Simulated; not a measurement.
# Rh(111) / 1 layer Cu(111) / Rh(111): resistance against film thickness, part 2 of 2

Aim: what a thin film of another metal adds to the resistance, first Rh(111) / 1 layer Cu(111) / Rh(111).

unnamed code; plane-wave DFT, LDA, PAW files; ballistic transport by layer matching (Landauer), zero bias; PAW set soft_1 (the session's first sound run).

So far. Step 5 (With 7 layers, k-mesh 16×16×1, film layers 7): The conductance of the junction is 8.8e14 S/m², 3.8 % under the 9.2e14 S/m² of the last finished run, within the error estimates, leads' steps apart, of 4.6 and 2.9 %.

## 6. With 9 layers, k-mesh 16×16×1, film layers 9

The stack now holds 9 film layers; the k-mesh follows the cell, and the energies span -0.27 to 0.27 eV.

System of this step: Rh(111) / 9 layers Cu(111) / Rh(111). The cell holds 18 atoms: 9 Rh and 9 Cu. Its edges and angles: a = 2.689 Å, b = 2.689 Å, c = 36.733 Å, α = 90.0°, β = 90.0°, γ = 120.0°. It derives from Rh and Cu. Regions: lead, 9 atoms (9 Rh); films, 9 atoms (9 Cu). The structure is stacked along c, and the current runs across the ab planes.

input.yaml

```yaml
crystal:
  lattice:
    - [2.6891977995, 0.0, 0.0]
    - [-1.3445988998, 2.3289136102, 0.0]
    - [0.0, 0.0, 36.7328564418]
  atoms:
    - { symbol: Rh, position: [0.0, 0.0, 0.0298876949] }
    - { symbol: Rh, position: [0.3333333333, 0.6666666667, 0.0896630846] }
    - { symbol: Rh, position: [0.6666666667, 0.3333333333, 0.1494384743] }
    - { symbol: Rh, position: [0.0, 0.0, 0.209213864] }
    - { symbol: Cu, position: [0.3333333333, 0.6666666667, 0.2647694195] }
    - { symbol: Cu, position: [0.6666666667, 0.3333333333, 0.3161051409] }
    - { symbol: Cu, position: [0.0, 0.0, 0.3674408623] }
    - { symbol: Cu, position: [0.3333333333, 0.6666666667, 0.4187765837] }
    - { symbol: Cu, position: [0.6666666667, 0.3333333333, 0.4701123051] }
    - { symbol: Cu, position: [0.0, 0.0, 0.5214480266] }
    - { symbol: Cu, position: [0.3333333333, 0.6666666667, 0.572783748] }
    - { symbol: Cu, position: [0.6666666667, 0.3333333333, 0.6241194694] }
    - { symbol: Cu, position: [0.0, 0.0, 0.6754551908] }
    - { symbol: Rh, position: [0.3333333333, 0.6666666667, 0.7310107463] }
    - { symbol: Rh, position: [0.6666666667, 0.3333333333, 0.790786136] }
    - { symbol: Rh, position: [0.0, 0.0, 0.8505615257] }
    - { symbol: Rh, position: [0.3333333333, 0.6666666667, 0.9103369154] }
    - { symbol: Rh, position: [0.6666666667, 0.3333333333, 0.9701123051] }
kpoints:
  mp_grid: { grid: [16, 16, 1] }
hamiltonian:
  xc: lda
  pseudopotentials: { kind: paw, paw: { folder: soft_1 }, xc_functional: pbe }
scf:
  occupations: { method: fermi_dirac, width: 0.1 }
output:
  transmission:
    leads: [[0, 1]]
    kmesh: [32, 32]
    e_range: [-0.27, 0.27]
    de: 0.036
  write_potential: true
  write_density: true
  volumetric_format: npy
```

Started as:

```sh
$ dft run input.yaml --threads 4 --pin off --max-ram 8192MiB --backend cpu --events-out ev --progress --plain --runs-dir out
```

It took 1.7 min on 4 threads of Arm Neoverse V1, shared host; peak memory 1.7 GiB; 6.2 min of CPU time.

Numbers from this step:

```
free energy                                                                : -115508.7014 eV
energy at zero smearing                                                    : -115508.4473 eV
Fermi energy                                                               : 19.20 eV
step of the lead's potential                                               : 3 meV
conductance of the junction                                                : 9.10e14 S/m²
junction conductance per cell                                              : 0.7356 G₀
estimated errors of the junction's conductance                             : 0.3, 0, 2.5, 1.4, 0.1 % (energy step, band edges, k-mesh, leads' steps, distance from neutral)
area resistance that the stack adds (contact term taken off, spin by spin) : 0.6488 fΩ m²
```

Per spin. Table of transmission, zone mean by energy, zero at the Fermi level:

```csv
energy (eV),"transmission, zone mean"
-0.270,0.682
-0.234,0.677
-0.198,0.684
-0.162,0.680
-0.126,0.712
-0.090,0.746
-0.054,0.734
-0.018,0.746
0.018,0.735
0.054,0.729
0.090,0.716
0.126,0.699
0.162,0.686
0.198,0.695
0.234,0.705
0.270,0.714
```

The conductance of the junction is 9.1e14 S/m², 2.9 % over the 8.8e14 S/m² of the last finished run, within the error estimates, leads' steps apart, of 2.9 and 2.5 %.

## 7. All levels side by side

Times are for 4 threads of Arm Neoverse V1, shared host. Results by setting:

```csv
no.,film layers,"area resistance that the stack adds (contact term taken off, spin by spin) (fΩ m²)",conductance of the junction (S/m²),time,memory (GiB)
1,1,0.3147,1.31e15,2 min,0.81
2,3,0.6717,8.92e14,62 s,0.91
3,5,0.6375,9.20e14,1.7 min,1.3
4,7,0.6804,8.84e14,1.9 min,1.3
5,9,0.6488,9.10e14,1.7 min,1.7
```

## 8. With 3 layers

A repeat with a changed input, to see how far the result depends on it.

This step: plane-wave DFT, LDA, PAW files; ballistic transport by layer matching (Landauer), zero bias; changed: output.transmission.e_range = [-5, 2], output.transmission.de = 0.035; PAW set soft_1.

System of this step: Rh(111) / 3 layers Cu(111) / Rh(111). The cell holds 12 atoms: 9 Rh and 3 Cu. Its edges and angles: a = 2.689 Å, b = 2.689 Å, c = 25.419 Å, α = 90.0°, β = 90.0°, γ = 120.0°. It derives from Rh and Cu. Regions: lead, 9 atoms (9 Rh); films, 3 atoms (3 Cu). The structure is stacked along c, and the current runs across the ab planes.

input.yaml

```yaml
crystal:
  lattice:
    - [2.6891977995, 0.0, 0.0]
    - [-1.3445988998, 2.3289136102, 0.0]
    - [0.0, 0.0, 25.4186103331]
  atoms:
    - { symbol: Rh, position: [0.0, 0.0, 0.0431912048] }
    - { symbol: Rh, position: [0.3333333333, 0.6666666667, 0.1295736144] }
    - { symbol: Rh, position: [0.6666666667, 0.3333333333, 0.215956024] }
    - { symbol: Rh, position: [0.0, 0.0, 0.3023384335] }
    - { symbol: Cu, position: [0.3333333333, 0.6666666667, 0.3826226906] }
    - { symbol: Cu, position: [0.6666666667, 0.3333333333, 0.4568087952] }
    - { symbol: Cu, position: [0.0, 0.0, 0.5309948998] }
    - { symbol: Rh, position: [0.3333333333, 0.6666666667, 0.6112791569] }
    - { symbol: Rh, position: [0.6666666667, 0.3333333333, 0.6976615665] }
    - { symbol: Rh, position: [0.0, 0.0, 0.784043976] }
    - { symbol: Rh, position: [0.3333333333, 0.6666666667, 0.8704263856] }
    - { symbol: Rh, position: [0.6666666667, 0.3333333333, 0.9568087952] }
kpoints:
  mp_grid: { grid: [16, 16, 1] }
hamiltonian:
  xc: lda
  pseudopotentials: { kind: paw, paw: { folder: soft_1 }, xc_functional: pbe }
scf:
  occupations: { method: fermi_dirac, width: 0.1 }
output:
  transmission: { leads: [[0, 1]], kmesh: [32, 32], e_range: [-5, 2], de: 0.035 }
  write_potential: true
  write_density: true
  volumetric_format: npy
```

Elapsed: 5.5 min, on 4 threads; peak memory 0.91 GiB.

Numbers from this step:

- free energy: -76174.9700 eV
- energy at zero smearing: -76174.7440 eV
- Fermi energy: 20.65 eV
- step of the lead's potential: 2.4 meV
- conductance of the junction: 8.92e14 S/m²
- junction conductance per cell: 0.7209 G₀
- estimated errors of the junction's conductance: 0.3, 0.1, 2.7, 5.2, 0.2 % (energy step, band edges, k-mesh, leads' steps, distance from neutral)
- area resistance that the stack adds (contact term taken off, spin by spin): 0.6713 fΩ m²

Per spin. Table of transmission, zone mean by energy, zero at the Fermi level:

```csv
energy (eV),"transmission, zone mean"
-5.000,0.480
-4.790,0.550
-4.615,0.514
-4.405,0.512
-4.195,0.535
-4.160,0.570
-3.985,0.495
-3.810,0.476
-3.600,0.727
-3.390,0.911
-3.215,1.04
-3.005,1.13
-2.795,1.30
-2.585,1.07
-2.410,0.928
-2.200,1.05
-2.165,1.07
-1.990,0.998
-1.815,0.767
-1.675,0.982
-1.605,0.748
-1.395,0.589
-1.185,0.557
-1.010,0.620
-0.800,0.654
-0.590,0.695
-0.415,0.668
-0.205,0.698
0.005,0.727
0.040,0.730
0.215,0.717
0.390,0.704
0.600,0.600
0.810,0.492
0.985,0.483
1.195,0.504
1.405,0.529
1.615,0.537
1.790,0.560
2.000,0.575
```

The conductance of the junction is unchanged within 0.05 %.

## 9. Summary of results

| Item | Value |
| --- | --- |
| area resistance, 1 layer | 0.315 fΩ m² |
| area resistance, 3 layers | 0.672 fΩ m² |
| area resistance, 5 layers | 0.637 fΩ m² |
| area resistance, 7 layers | 0.680 fΩ m² |
| area resistance, 9 layers | 0.649 fΩ m² |

The stack adds 0.31 fΩ m² with 1 layer and 0.65 fΩ m² with 9. From 3 layers on no step exceeds the two runs' error estimates together, as expected where only the two interfaces scatter; half the mean, 0.33 fΩ m², is a rough coherent figure for one interface. Atoms sit on ideal sites and aren't relaxed. Cu(111) is stretched by 5.2 % in plane to fit Rh(111).

[Logs are printed without paths, hosts, clocks, repeated set-up lines and the standing remarks that a program may print on its own settings, such as how far it seeks lower states.]

[Hosts, paths, dates, database ids (printed as entryN), source tags and the programs' standing remarks are cut or masked in the printed files.]
